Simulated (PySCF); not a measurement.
Gas-phase reaction: 2 TiCl₄ + O₂ + 2 H₂ → 2 TiCl₄.H₂O

Computed with PySCF and rigid-rotor harmonic-oscillator thermochemistry at 1 bar. † marks an energy on the PBE0/def2-TZVP geometry and frequencies; other levels use their own. 6-31G* has spherical d functions here. Open shells (unrestricted): O₂ (multiplicity 3); the rest are closed-shell singlets. B3LYP is the form with VWN-RPA correlation. Adducts (TiCl₄.H₂O) have no counterpoise correction, and HF, PBE, BLYP, B3LYP and PBE0 lack dispersion. TiCl₄.H₂O: computed as isolated molecules; such fragments, hydroxides, amides, oligomers or adducts are transient or little studied in the gas.

LDA/def2-TZVP† gives ΔH°(298 K) = -600 kJ.

### Question
What do r2SCAN/def2-TZVP†, PBE0/def2-SVP†, B3LYP/6-31G* give?

### Answer
r2SCAN/def2-TZVP†: -483 kJ; PBE0/def2-SVP†: -517 kJ; B3LYP/6-31G*: -441 kJ. For scale, ΔH°(298 K) is -600 kJ at this level, -525 kJ at ωB97M-V/def2-TZVP†, and runs from -874 to -414 kJ over the 19 levels computed.
